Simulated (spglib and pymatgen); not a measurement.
**Na$_{2}$CuPCO$_{7}$ in P2₁/m**

Space group P2₁/m (No. 11); a = 5.179 Å, b = 6.441 Å, c = 9.021 Å, α = γ = 90.00°, β = 90.12°

| atom | site | symmetry | x | y | z |
|---|---|---|---|---|---|
| Na | 4f | 1 | 0.7686 | 0.0063 | 0.2426 |
| Cu | 2e | m | 0.2214 | 0.7500 | 0.3564 |
| P | 2e | m | 0.2936 | 0.2500 | 0.4252 |
| C | 2e | m | 0.2721 | 0.7500 | 0.0744 |
| O | 2e | m | 0.7162 | 0.2500 | 0.0651 |
| O | 2e | m | 0.0535 | 0.7500 | 0.1450 |
| O | 2e | m | 0.4741 | 0.7500 | 0.1596 |
| O | 4f | 1 | 0.2104 | 0.0594 | 0.3311 |
| O | 2e | m | 0.1654 | 0.2500 | 0.5795 |
| O | 2e | m | 0.5944 | 0.2500 | 0.4460 |

Q: How many optical modes are there at Γ, of which symmetry, and which show in IR and Raman spectra?

A: Point group 2/m, 24 atoms in the primitive cell, 72 modes. Γ = 22Ag + 14Bg + 14Au + 22Bu. Acoustic: Au + 2Bu. IR active: 13Au + 20Bu. Raman active: 22Ag + 14Bg. Silent: none. (Labels as in phonopy's character tables, standard setting.)

The structure is the DFT-relaxed one (GGA, GGA+U or r2SCAN) of Materials Project entry mp-767534. Analysis: spglib and pymatgen, 0.01 Å.
